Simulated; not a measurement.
# Stack of Ta2COF MXene under Zr2CCl2 MXene, shifted by a third of the diagonal in a perpendicular field

What dipole does a perpendicular field induce in the stack of Ta2COF MXene under Zr2CCl2 MXene, shifted by a third of the diagonal? A positive field points along +c.

Main program and level: unnamed code; plane-wave DFT, PBE-D3(BJ), built-in PAW.

## 1. Set-up

The cell holds 10 atoms: 1 F, 2 Ta, 2 C, 1 O, 2 Cl and 2 Zr. Its edges and angles: a = 3.258 Å, b = 3.258 Å, c = 58.601 Å, α = 90.0°, β = 90.0°, γ = 120.0°. Regions: layer 1: Ta2COF MXene, 5 atoms (1 F, 2 Ta, 1 C and 1 O); layer 2: Zr2CCl2 MXene, 5 atoms (2 Cl, 2 Zr and 1 C). Vacuum lies along c.

## 2. Relaxing the slab

The starting cell is a guess, so the in-plane lattice and the atoms are relaxed first, with the slab cut off from its images along the normal.

Contents of input.yaml:

```yaml
crystal:
  lattice:
    - [3.25754, 0.0, 0.0]
    - [-1.62877, 2.8211123938, 0.0]
    - [0.0, 0.0, 58.6005513392]
  atoms:
    - { symbol: F, position: [0.3333333333, 0.6666666667, 0.3822489633] }
    - { symbol: Ta, position: [0.6666666667, 0.3333333333, 0.398800852], spin: 1.0 }
    - { symbol: C, position: [0.0, 0.0, 0.4205229209] }
    - { symbol: Ta, position: [0.3333333333, 0.6666666667, 0.4422449899], spin: 1.0 }
    - { symbol: O, position: [0.6666666667, 0.3333333333, 0.4619020164] }
    - { symbol: Cl, position: [0.6666666667, 0.3333333333, 0.5130960739] }
    - { symbol: Zr, position: [0.0, 0.0, 0.543277829] }
    - { symbol: C, position: [0.3333333333, 0.6666666667, 0.5654235553] }
    - { symbol: Zr, position: [0.6666666667, 0.3333333333, 0.5875692816] }
    - { symbol: Cl, position: [0.0, 0.0, 0.6177510367] }
  periodic: [true, true, false]
magnetization:
  spin_polarized: true
kpoints:
  mp_grid: { grid: [12, 12, 1] }
hamiltonian:
  xc: pbe
  dispersion: d3bj
scf:
  occupations: { method: fermi_dirac, width: 0.05 }
  convergence: { dr2_threshold: 1.0e-09 }
relax:
  f_tol: 0.004
  max_steps: 90
  cell: {}
output:
  write_potential: true
  write_density: true
  volumetric_format: npy
```

Started as:

```console
> dft run input.yaml --threads 4 --pin off --max-ram 12288MiB --backend cpu --events-out ev --progress --plain --runs-dir out
```

Numbers of over 12 decimals in the logs are rounded to 6 here.

The log of the run:

```text
Warning: relax.cell: scf.convergence.dr2_threshold = 1e-9 eV is looser than the 1.76533025613e-10 eV advised for a relaxation that steers and ends on the stress (1e-10 eV for each atom of the cell: 10, times the square of relax.cell.stress_2d_tol = 0.05 N/m over 23.8 Å (the atoms' height at the walk's start and 5 Å past either face), 2.101e-2 GPa, over a crystal's default 0.05). What an SCF threshold leaves in a stress goes as its square root, and in the free energy as the threshold itself, and one threshold admits the most on a small cell: [figures from the program's tests cut] Set scf.convergence.dr2_threshold to 1.76533025613e-10 eV or tighter. [rest of the remark cut]
Engine: dft, aarch64-unknown-linux-gnu
Pseudopotentials: kind: paw
Pseudopotential: F, paw, valence charge 7, recommended cutoff 420 eV (normal), F.paw
Pseudopotential: Ta, paw, valence charge 13, recommended cutoff 420 eV (normal), Ta.paw
Pseudopotential: C, paw, valence charge 4, recommended cutoff 420 eV (normal), C.paw
Pseudopotential: O, paw, valence charge 6, recommended cutoff 420 eV (normal), O.paw
Pseudopotential: Cl, paw, valence charge 7, recommended cutoff 420 eV (normal), Cl.paw
Pseudopotential: Zr, paw, valence charge 12, recommended cutoff 420 eV (normal), Zr.paw
Functional definition: PBE
  parameter kappa = 0.804
  parameter beta = 0.066725
  exchange = pbe_x(kappa = kappa, mu = beta*pi^2/3)
  correlation = pbe_c(beta = beta)
Crystal: 10 atoms, lattice volume = 538.532 Å³
Basis set: ecut = 420 eV, 10743 PW (Γ), exchange–correlation on 48×48×800 points (8 copies of the dense FFT grid, shifted against one another)
Bands: 54, of which v1, the nominal top of the filled ones, is band 43 counted from 1 (42 counted from 0)
Symmetry: 6 space group operations
Space group: P3m1 (ITA 156), of the structure as read, at distance tolerance 8.1e-5 Å
Magnetic group: BNS 156.49 (UNI 1279), of the structure as read, at distance tolerance 8.1e-5 Å
k-points: 19 of 144 (time reversal used)
Non-local potential: F, projectors of the file, l = 0: 2, l = 1: 2, l = 2: 1
Non-local potential: Ta, projectors of the file, l = 0: 3, l = 1: 2, l = 2: 2, l = 3: 1
Non-local potential: C, projectors of the file, l = 0: 2, l = 1: 2, l = 2: 1
Non-local potential: O, projectors of the file, l = 0: 2, l = 1: 2, l = 2: 1
Non-local potential: Cl, projectors of the file, l = 0: 2, l = 1: 2, l = 2: 2
Non-local potential: Zr, projectors of the file, l = 0: 3, l = 1: 2, l = 2: 2, l = 3: 2
PAW form: soft (Blöchl's): semilocal exchange-correlation on the pseudo side does not see the compensation charge
PAW one-centre angular grid: F, 110 points (default); XC on 64 Gauss nodes
PAW one-centre angular grid: Ta, 590 points (default); XC on 64 Gauss nodes
PAW one-centre angular grid: C, 110 points (default); XC on 64 Gauss nodes
PAW one-centre angular grid: O, 110 points (default); XC on 64 Gauss nodes
PAW one-centre angular grid: Cl, 110 points (default); XC on 64 Gauss nodes
PAW one-centre angular grid: Zr, 590 points (default); XC on 64 Gauss nodes
Starting moments: Σ|m| = 2 μB on 2 of 10 sites
Initial wavefunctions: pseudopotential atomic-orbital guess
Functional: x = pbe(κ = 0.804, μ = 0.219515), c = pbe(β = 0.066725)
SCF iter   1: F=—  HF=-32289.970337 eV  |F-HF|=—  |Δ(HF+E_count)|=         —  Δρ=3.27e-2 (↑3.27e-2 ↓3.01e-2)  dr2=1.25e2  dr2_m=1.45e-1  M=0.661 μB ∫|m|=0.763 μB  β_m=0.30  ethr=3.10e-3  ⟨swp⟩=13.2  Hψ=13813  notcnv=0  defer=2
Mixer restart at iter 1: flushing history
preconditioner: auto → LDOS  [metal: Δε(μ)=0.113 eV  Ē_g=9.887 eV  σ=0.050 eV  W_gap=0.49  n_scr=36 (ndim 8)  ℏωp=11.4 eV  f_vac=0.708  D(μ)=1.18/eV (n_scr^D=10)]
spin=Collinear: LDOS preconditioning applied to the charge; magnetization (m = ρ↑ − ρ↓) channel mixes plain (no charge-response kernel on spin).
SCF iter   2: F=—  HF=-32280.492571 eV  |F-HF|=—  |Δ(HF+E_count)|=    9.48e0  Δρ=1.21e-2 (↑1.21e-2 ↓9.62e-3)  dr2=1.25e1  dr2_m=9.19e-2  M=0.476 μB ∫|m|=0.603 μB  β_m=0.33  ethr=3.10e-3  ⟨swp⟩=6.2  Hψ=6699  notcnv=0  defer=107
SCF iter   3: F=—  HF=-32280.073926 eV  |F-HF|=—  |Δ(HF+E_count)|=   4.19e-1  Δρ=6.95e-3 (↑6.95e-3 ↓5.95e-3)  dr2=9.82e-1  dr2_m=3.61e-2  M=0.488 μB ∫|m|=0.583 μB  β_m=0.50  ethr=3.10e-3  ⟨swp⟩=5.9  Hψ=4240  notcnv=0  defer=114
SCF iter   4: F=—  HF=-32280.054908 eV  |F-HF|=—  |Δ(HF+E_count)|=   1.90e-2  Δρ=3.40e-3 (↑3.40e-3 ↓2.60e-3)  dr2=4.11e-1  dr2_m=1.50e-2  M=0.344 μB ∫|m|=0.427 μB  β_m=0.71  ethr=1.16e-3  ⟨swp⟩=4.6  Hψ=3934  notcnv=0  defer=113
SCF iter   5: F=—  HF=-32280.109457 eV  |F-HF|=—  |Δ(HF+E_count)|=   5.45e-2  Δρ=1.15e-3 (↑1.15e-3 ↓7.64e-4)  dr2=1.05e-2  dr2_m=2.78e-3  M=0.211 μB ∫|m|=0.265 μB  β_m=0.73  ethr=4.83e-4  ⟨swp⟩=4.3  Hψ=3847  notcnv=0  defer=110
SCF iter   6: F=—  HF=-32280.124514 eV  |F-HF|=—  |Δ(HF+E_count)|=         —  Δρ=6.94e-4 (↑6.53e-4 ↓6.94e-4)  dr2=4.97e-3  dr2_m=1.79e-3  M=0.108 μB ∫|m|=0.136 μB  β_m=0.73  ethr=1.24e-5  ⟨swp⟩=4.5  Hψ=5383  notcnv=0  defer=102
SCF iter   7: F=—  HF=-32280.125386 eV  |F-HF|=—  |Δ(HF+E_count)|=   8.72e-4  Δρ=2.52e-4 (↑2.22e-4 ↓2.52e-4)  dr2=7.28e-4  dr2_m=2.43e-4  M=0.077 μB ∫|m|=0.092 μB  β_m=0.87  ethr=5.84e-6  ⟨swp⟩=3.7  Hψ=4120  notcnv=0  defer=103
SCF iter   8: F=—  HF=-32280.127253 eV  |F-HF|=—  |Δ(HF+E_count)|=   1.87e-3  Δρ=1.50e-4 (↑1.37e-4 ↓1.50e-4)  dr2=2.14e-3  dr2_m=7.41e-5  M=0.043 μB ∫|m|=0.051 μB  β_m=0.83  ethr=8.57e-7  ⟨swp⟩=4.6  Hψ=5027  notcnv=0  defer=96
SCF iter   9: F=—  HF=-32280.127814 eV  |F-HF|=—  |Δ(HF+E_count)|=   5.61e-4  Δρ=8.76e-5 (↑6.41e-5 ↓8.76e-5)  dr2=6.34e-4  dr2_m=2.50e-5  M=0.022 μB ∫|m|=0.027 μB  β_m=0.91  ethr=8.57e-7  ⟨swp⟩=3.9  Hψ=3709  notcnv=0  defer=100
SCF iter  10: F=—  HF=-32280.128009 eV  |F-HF|=—  |Δ(HF+E_count)|=   1.94e-4  Δρ=5.31e-5 (↑3.54e-5 ↓5.31e-5)  dr2=4.72e-4  dr2_m=6.04e-6  M=-0.004 μB ∫|m|=0.006 μB  β_m=0.82  ethr=7.45e-7  ⟨swp⟩=3.6  Hψ=4249  notcnv=0  defer=98
SCF iter  11: F=—  HF=-32280.128004 eV  |F-HF|=—  |Δ(HF+E_count)|=   4.58e-6  Δρ=2.40e-5 (↑1.53e-5 ↓2.40e-5)  dr2=1.84e-4  dr2_m=1.08e-6  M=-0.001 μB ∫|m|=0.002 μB  β_m=0.91  ethr=5.55e-7  ⟨swp⟩=2.1  Hψ=2576  notcnv=0  defer=93
SCF iter  12: F=—  HF=-32280.128003 eV  |F-HF|=—  |Δ(HF+E_count)|=   1.15e-6  Δρ=1.11e-5 (↑1.04e-5 ↓1.11e-5)  dr2=1.54e-5  dr2_m=2.39e-7  M=-0.000 μB ∫|m|=0.002 μB  β_m=0.75  ethr=2.16e-7  ⟨swp⟩=1.8  Hψ=2490  notcnv=0  defer=93
[...]
relax step   6: F+E_penalty+E_count = -32281.63834504 eV  Δ(F+E_penalty+E_count) = -2.551e-4 eV  max|allowed force component| = 4.679e-3 eV/Å  Δτ_max = 0.0048 Å  P = -0.002 N/m  Ω = 536.180 Å³  energy of the carried Pulay correction = +1.006e-3 eV  fix = [c, alpha, beta]  reactions: c -0.000 N/m  (8 SCF iters, accepted)
[...]
relax step   7: F+E_penalty+E_count = -32281.63835030 eV  Δ(F+E_penalty+E_count) = -5.256e-6 eV  max|allowed force component| = 2.134e-3 eV/Å  Δτ_max = 0.0006 Å  P = -0.001 N/m  Ω = 536.171 Å³  energy of the carried Pulay correction = +1.009e-3 eV  fix = [c, alpha, beta]  reactions: c -0.000 N/m  (6 SCF iters, accepted)
Initial wavefunctions: pseudopotential atomic-orbital guess (no wavefunctions were taken with the density)
iter 1 solved again at ethr=9.73e-8 eV; its pass at ethr=3.10e-3 eV (dr2=8.27e-5 eV) is discarded
SCF iter   1: F=—  HF=-32281.637742 eV  |F-HF|=—  |Δ(HF+E_count)|=         —  Δρ=6.73e-6 (↑6.73e-6 ↓6.73e-6)  dr2=1.74e-7  dr2_m=1.83e-12  M=0.000 μB ∫|m|=0.000 μB  β_m=0.65  ethr=9.73e-8  ⟨swp⟩=7.3  Hψ=24448  notcnv=0
spin=Collinear: LDOS preconditioning applied to the charge; magnetization (m = ρ↑ − ρ↓) channel mixes plain (no charge-response kernel on spin).
SCF iter   2: F=—  HF=-32281.637335 eV  |F-HF|=—  |Δ(HF+E_count)|=   4.08e-4  Δρ=2.34e-6 (↑2.34e-6 ↓2.34e-6)  dr2=6.67e-8  dr2_m=4.59e-13  M=0.000 μB ∫|m|=0.000 μB  β_m=0.50  ethr=2.04e-10  ⟨swp⟩=5.3  Hψ=7249  notcnv=0
SCF iter   3: F=—  HF=-32281.637335 eV  |F-HF|=—  |Δ(HF+E_count)|=   4.62e-8  Δρ=1.20e-6 (↑1.20e-6 ↓1.20e-6)  dr2=5.63e-9  dr2_m=2.67e-13  M=0.000 μB ∫|m|=0.000 μB  β_m=0.63  ethr=7.84e-11  ⟨swp⟩=2.5  Hψ=3248  notcnv=0
SCF iter   4: F=-32281.637335 eV  HF=-32281.637335 eV  |F-HF|=3.51e-9  |Δ(HF+E_count)|=   8.18e-9  Δρ=1.86e-7 (↑1.84e-7 ↓1.86e-7)  dr2=5.18e-10  dr2_m=2.46e-14  M=0.000 μB ∫|m|=0.000 μB  ethr=1.18e-12  ⟨swp⟩=16.8  Hψ=21123  notcnv=0
the starting moments were not kept: the SCF closed with an absolute magnetisation of 2.6e-7 μB, where they sum to 2 μB in size (2 sites). That is at most 0.1 of that sum. Measured as dr2_m measures the in/out step, that magnetisation stands 6.6e-15 eV from none, at or under the dr2_threshold of 1.0e-9 eV: it is no larger than a step whose dr2_m would equal this threshold.
SCF 8 converged in 4 iterations: F = -32281.637335 eV  dr2 = 5.18e-10
relax step   8: F+E_penalty+E_count = -32281.63733501 eV  Δ(F+E_penalty+E_count) = +1.015e-3 eV  max|allowed force component| = 2.137e-3 eV/Å  Δτ_max = 0.0000 Å  P = -0.011 N/m  Ω = 536.171 Å³  fix = [c, alpha, beta]  reactions: c -0.000 N/m  stress off target by 1.05e-2 N/m on what of the cell is left free  SCF on the basis re-selected at this cell (its energy is not comparable with the rows above)  (4 SCF iters)
basis re-selected at this cell: Δ(F+E_penalty+E_count) = +1.015e-3 eV, ΔP = -0.010 N/m vs the last step (what re-selecting the basis moved, of the pressure what is left beyond the Pulay correction that the steps carried, after the strain that the cell walked since its last selection, with what the two solves' SCF thresholds leave and, on support functions, any second-order correction that the steps lacked; it is no m [...]
WARN: The output density's exchange-correlation potential varies sharply where the density is thin. Do not read a vacuum level from v_tot or v_xc, or from such a field of the output density. On a cell that repeats whose density bears no net charge and no dipole along the vacuum's axis use v_es (v_loc + v_h of the components); under efield.dipole_correction with no amplitude use v_es + v_field, which holds any externa [...]
SCF converged after 4 iterations
Magnetization: 0.0000 μB (42.5000 up, 42.5000 down)
Absolute magnetization: 0.0000 μB (∫|ρ↑−ρ↓|, with the PAW one-centre terms)
Spin contamination: 0.0000 ħ² per cell (⟨S²⟩ above its minimum at these occupations)
Per-site moments (μB) at R_I (Å): [(-9.83417612897688e-10, 0.964661), (3.1211640165822515e-8, 0.888758), (-3.7124330505469157e-10, 0.888758), (-2.9175493733139914e-8, 0.887351), (4.126875127138491e-8, 0.887351), (1.2452752623715955e-9, 1.080247), (1.4900392567227888e-10, 0.933112), (-5.536116491077117e-9, 0.932622), (1.1930800749240196e-8, 0.932622), (-2.006411700218599e-9, 1.085950)]
Free energy (F): -32281.637335 eV
Harris-Foulkes:  -32281.637335 eV  (|F-HF|=3.51e-9)
Internal energy: -32281.612139 eV  (E = F + TS)
E sigma→0 (E₀):  -32281.624737 eV
Entropy (-TS):   -0.025196 eV (-2.520 meV/atom)
Fermi energy:    -4.193850 eV
--- Per-component energies (eV) ---
  E_band       = -1979.867303
  E_kinetic    = 2290.565604
  E_local      = -671274.161681  (includes V_loc(G=0)·N_el)
  E_nonlocal   = 417.943073
  E_hartree    = 334218.638319
  E_xc         = -1230.496016
  E_vxc        = -1358.103204  (∫ρ·V_xc dr)
  E_paw        = -24575.233933  (= ΣΔE_a)
  E_vpaw       = -493.391654  (= ΣTr[D̂ρ^β])
  E_aug_tail   = 0.005056  (compensation charges beyond the density's cutoff)
  E_ewald      = 327873.975893
  E_disp       = -2.848454  (pairwise vdW)
  E_smearing   = -0.025196  (= −TS)
  E_closure    = -0.000000  (closes the sum)
  Σ components = -32281.637335   (vs F -32281.637335, Δ=0.00e0)
--- Forces (eV/Å), atoms counted from 1 ---
  atom   1  F     -0.00000000     0.00000000     0.00050152
  atom   2  Ta    -0.00000000    -0.00000000    -0.00006101
  atom   3  C      0.00000000     0.00000000    -0.00083787
  atom   4  Ta     0.00000000     0.00000000     0.00098910
  atom   5  O      0.00000000    -0.00000000    -0.00063754
  atom   6  Cl     0.00000000     0.00000000    -0.00059247
  atom   7  Zr     0.00000000    -0.00000000     0.00167866
  atom   8  C      0.00000000    -0.00000000    -0.00213642
  atom   9  Zr     0.00000000     0.00000000     0.00170227
  atom  10  Cl    -0.00000000    -0.00000000    -0.00060037
  max |Σ_I F_I| component: 5.88e-6 eV/Å
--- 2D stress c σ (N/m, compression-positive) ---
       -0.010523       0.000000      -0.000000
        0.000000      -0.010523      -0.000000
       -0.000000      -0.000000      -0.000000
  P = ½ c Tr σ = -0.0105 N/m
--- Band table (eV; the first three rows and the last of 38) ---
  k-point 0 ↑: bands = [... 39 lower, -6.5391, -5.2889, -5.2889, -4.3913, -4.0691, -3.7913, -3.7913, -2.8323, ... 7 higher]
  k-point 1 ↑: bands = [... 39 lower, -6.6320, -5.3965, -5.1347, -4.3503, -4.0033, -3.9595, -3.6279, -2.8857, ... 7 higher]
  k-point 2 ↑: bands = [... 39 lower, -6.7919, -5.6378, -4.8610, -4.7119, -3.9678, -3.7709, -3.1703, -2.6750, ... 7 higher]
  k-point 18 ↓: bands = [... 39 lower, -7.4169, -4.4592, -4.3582, -3.7802, -3.5922, -2.8013, -2.7249, -2.0818, ... 7 higher]
  the weakly bound empty levels are not read free of the cell's end (no_gap_told)
--- Relaxed structure (7 steps of the walk, 7 accepted, 1 SCFs on fresh bases) ---
  F+E_penalty+E_count = -32281.63733501 eV   max|allowed force component| = 2.137e-3 eV/Å   (the final SCF, on the basis selected at the relaxed cell)
  cell:  # Å, volume = 536.1711 Å³
    - [3.250390, 0, 0]
    - [-1.625195, 2.814921, 0]
    - [0, 0, 58.6005513392]
  atoms:
    - { symbol: F, position: [0.333333, 0.666667, 0.379471] }
    - { symbol: Ta, position: [0.666667, 0.333333, 0.403284] }
    - { symbol: C, position: [-2.7755575615628605e-17, -2.2204460492583254e-17, 0.421347] }
    - { symbol: Ta, position: [0.333333, 0.666667, 0.441970] }
    - { symbol: O, position: [0.666667, 0.333333, 0.459914] }
    - { symbol: Cl, position: [0.666667, 0.333333, 0.512594] }
    - { symbol: Zr, position: [-2.7755575615628975e-17, -2.2204460492584e-17, 0.543763] }
    - { symbol: C, position: [0.333333, 0.666667, 0.565317] }
    - { symbol: Zr, position: [0.666667, 0.333333, 0.586835] }
    - { symbol: Cl, position: [-2.775557561562898e-17, -2.2204460492584e-17, 0.618342] }
```

It took 5.3 min on 4 threads of Arm Neoverse V2, shared host; peak memory 1.5 GiB.

The steps of the relaxation:

| step | energy less that of the first step (eV) | largest force component (eV/Å) | volume (Å³) |
| --- | --- | --- | --- |
| 1 | 0.0000 | 7.0915 | 538.53 |
| 2 | -1.3429 | 2.1347 | 537.45 |
| 3 | -1.4938 | 0.6415 | 530.69 |
| 4 | -1.5071 | 0.1287 | 538.12 |
| 5 | -1.5101 | 0.0220 | 536.59 |
| 6 | -1.5103 | 0.0047 | 536.18 |
| 7 | -1.5103 | 0.0021 | 536.17 |
| 8* | -1.5093 | 0.0021 | 536.17 |

Relaxation steps marked * repeat the geometry before them on a plane-wave basis chosen anew for their cell, so energy and pressure can jump there.

Forces are held to the 6 operations that the run works with; a distortion that breaks them can't arise in this run.

| cell as run | before | after | change |
| --- | --- | --- | --- |
| a (Å) | 3.258 | 3.250 | -0.2 % |
| b (Å) | 3.258 | 3.250 | -0.2 % |

The atoms that moved most (Å, along periodic axes as changes of fractional coordinates times the final cell, across vacuum about the mean position):

| atom | dx | dy | dz | length |
| --- | --- | --- | --- | --- |
| Ta2 | 0.000 | 0.000 | 0.263 | 0.263 |
| F1 | 0.000 | 0.000 | -0.163 | 0.163 |
| O5 | 0.000 | 0.000 | -0.116 | 0.116 |
| C3 | 0.000 | 0.000 | 0.048 | 0.048 |
| Zr9 | 0.000 | 0.000 | -0.043 | 0.043 |
| Cl10 | 0.000 | 0.000 | 0.035 | 0.035 |
| Cl6 | 0.000 | 0.000 | -0.029 | 0.029 |
| Zr7 | 0.000 | 0.000 | 0.028 | 0.028 |

Numbers from this step:

```yaml
energy_at_zero_smearing: -32281.6247 eV
```

The lattice constant a goes from 3.258 to 3.250 Å.

(Part 1 of 4 ends here.)

[Logs are printed without paths, hosts, clocks, repeated set-up lines and the standing remarks that a program may print on its own settings, such as how far it seeks lower states.]

[Hosts, paths, dates, database ids (printed as entryN), source tags and the programs' standing remarks are cut or masked in the printed files.]

[Maps of the electrostatic potential energy from the program leave out the sawtooth potential of an applied field or a dipole correction, so their vacuum need not be flat; planar profiles and work functions include it.]
